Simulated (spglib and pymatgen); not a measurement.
**Zr$_{2}$FeCo$_{3}$ structure problem**

```cif
data_Co9Fe3Zr6
_chemical_formula_sum 'Zr6 Fe3 Co9'
_space_group_name_H-M_alt 'R-3m :H'
_space_group_IT_number 166
_space_group_name_Hall '-R 3 2"'
_cell_length_a 5.00995
_cell_length_b 5.00995
_cell_length_c 11.81000
_cell_angle_alpha 90.000
_cell_angle_beta 90.000
_cell_angle_gamma 120.000
loop_
_atom_site_label
_atom_site_type_symbol
_atom_site_symmetry_multiplicity
_atom_site_Wyckoff_symbol
_atom_site_fract_x
_atom_site_fract_y
_atom_site_fract_z
_atom_site_occupancy
Zr1 Zr 6 c 0.00000 0.00000 0.12676 1
Fe1 Fe 3 b 0.00000 0.00000 0.50000 1
Co1 Co 9 e 0.00000 0.50000 0.00000 1
```

### Question
Which lines does a powder of this crystal give with Cu Kα radiation (λ = 1.54184 Å)?

### Answer
Simulated powder pattern, Cu Kα, λ = 1.54184 Å (kinematic, ideal powder, no thermal factors, no anomalous dispersion; the 30 strongest lines at most, above 1 %, up to 2θ = 90°):

| 2θ (°) | I/Imax (%) | hkl |
|---|---|---|
| 35.85 | 42 | (1 1 -2 0) |
| 36.82 | 41 | (1 0 -1 4) |
| 42.36 | 52 | (0 2 -2 1) |
| 42.79 | 100 | (1 1 -2 3) |
| 43.63 | 43 | (0 1 -1 5) |
| 44.49 | 39 | (2 0 -2 2) |
| 46.12 | 13 | (0006) |
| 52.33 | 1.3 | (0 2 -2 4) |
| 64.42 | 7.3 | (3 0 -3 0) |
| 65.06 | 15 | (2 1 -3 4) |
| 66.96 | 6.5 | (0 1 -1 8) |
| 69.21 | 22 | (3 0 -3 3)+(0 3 -3 3) |
| 69.82 | 20 | (1 2 -3 5) |
| 70.74 | 11 | (0 2 -2 7) |
| 71.96 | 3.0 | (0009) |
| 75.98 | 23 | (2 2 -4 0) |
| 78.35 | 21 | (2 0 -2 8) |
| 87.55 | 7.0 | (1 3 -4 4) |
| 89.28 | 6.3 | (1 2 -3 8) |

Structure: Materials Project mp-1215554, relaxed with DFT. (spglib and pymatgen; tolerance 0.01 Å.)
